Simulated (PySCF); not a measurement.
By single points with PBE0-D3(BJ)/def2-SVP, the state of multiplicity 3 lies within 0.02 eV of this one, so their order isn't settled. The geometry has D4d symmetry (within 0.05 Å) and had no frequency check at the DFT level, so a distortion to lower symmetry isn't ruled out.

Cartesian coordinates (Å):
```xyz
17

Mg    -0.0003    -0.0001     0.0000
C      1.9210     0.0010     1.3269
O      2.8060     0.0020     2.0436
C      0.0011     1.9195     1.3272
O      0.0020     2.8041     2.0446
C     -1.9174    -0.0003     1.3312
O     -2.8008     0.0001     2.0501
C      0.0016    -1.9196     1.3298
O      0.0022    -2.8025     2.0492
C      1.3552     1.3569    -1.3308
O      1.9798     1.9817    -2.0495
C     -1.3591     1.3568    -1.3277
O     -1.9856     1.9819    -2.0445
C     -1.3584    -1.3580    -1.3272
O     -1.9842    -1.9829    -2.0448
C      1.3562    -1.3578    -1.3297
O      1.9808    -1.9828    -2.0482
```
Charge 0, spin multiplicity 1.

Q: What charge on the central atom (meta-Löwdin), total energy and LUMO does PBE0-D3(BJ)/def2-SVP (PySCF) give?

A: 
| Property | Value |
|---|---|
| charge on the central atom (meta-Löwdin) | 1.30 e |
| total energy | -30061.42 eV |
| LUMO | -2.46 eV |
